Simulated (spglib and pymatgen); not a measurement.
## La$_{4}$MgRh: a form to analyse

An unreduced description of a crystal follows.

```yaml
crystal:
  lattice:
    - [-8.11146, 0.98623, -15.62816]
    - [2.71068, 8.88777, -4.16279]
    - [0.45632, 0.94967, -10.12715]
  atoms:
    - { symbol: La, position: [0.13470, 0.72160, 0.68508] }
    - { symbol: La, position: [0.51146, 0.09836, 0.30832] }
    - { symbol: La, position: [0.88448, 0.97138, 0.43530] }
    - { symbol: La, position: [0.26168, 0.34858, 0.68090] }
    - { symbol: La, position: [0.28706, 0.56464, 0.22340] }
    - { symbol: La, position: [0.13470, 0.72160, 0.06184] }
    - { symbol: La, position: [0.88448, 0.34858, 0.43530] }
    - { symbol: La, position: [0.66842, 0.56464, 0.46068] }
    - { symbol: La, position: [0.88448, 0.97138, 0.81250] }
    - { symbol: La, position: [0.26168, 0.97138, 0.05810] }
    - { symbol: La, position: [0.66842, 0.56464, 0.84204] }
    - { symbol: La, position: [0.66842, 0.94600, 0.46068] }
    - { symbol: La, position: [0.26168, 0.34858, 0.05810] }
    - { symbol: La, position: [0.51146, 0.09836, 0.93156] }
    - { symbol: La, position: [0.51146, 0.72160, 0.30832] }
    - { symbol: La, position: [0.13470, 0.09836, 0.68508] }
    - { symbol: Mg, position: [0.90093, 0.33213, 0.07455] }
    - { symbol: Mg, position: [0.90093, 0.64353, 0.76315] }
    - { symbol: Mg, position: [0.90093, 0.33213, 0.76315] }
    - { symbol: Mg, position: [0.58953, 0.33213, 0.38595] }
    - { symbol: Rh, position: [0.46439, 0.76867, 0.63801] }
    - { symbol: Rh, position: [0.89915, 0.76867, 0.20325] }
    - { symbol: Rh, position: [0.46439, 0.76867, 0.07277] }
    - { symbol: Rh, position: [0.46439, 0.33391, 0.07277] }
```

Problem. Reduce this cell to its standard setting and name the space group.

Solution. Cubic, point group -43m, Pearson symbol cF96; the primitive cell holds 24 atoms. Sites, in one of the equivalent choices of origin:

Space group F-43m (No. 216); a = 14.399 Å, b = 14.399 Å, c = 14.399 Å, α = 90.00°, β = 90.00°, γ = 90.00°

| atom | site | symmetry | x | y | z |
|---|---|---|---|---|---|
| La | 16e | .3m | 0.9047 | 0.9047 | 0.9047 |
| La | 24g | 2.mm | 0.0616 | 0.2500 | 0.2500 |
| La | 24f | 2.mm | 0.0000 | 0.0000 | 0.3114 |
| Mg | 16e | .3m | 0.6722 | 0.6722 | 0.6722 |
| Rh | 16e | .3m | 0.1087 | 0.1087 | 0.1087 |

Structure: Materials Project mp-1211476, relaxed with DFT. Analysis: spglib and pymatgen, 0.01 Å.
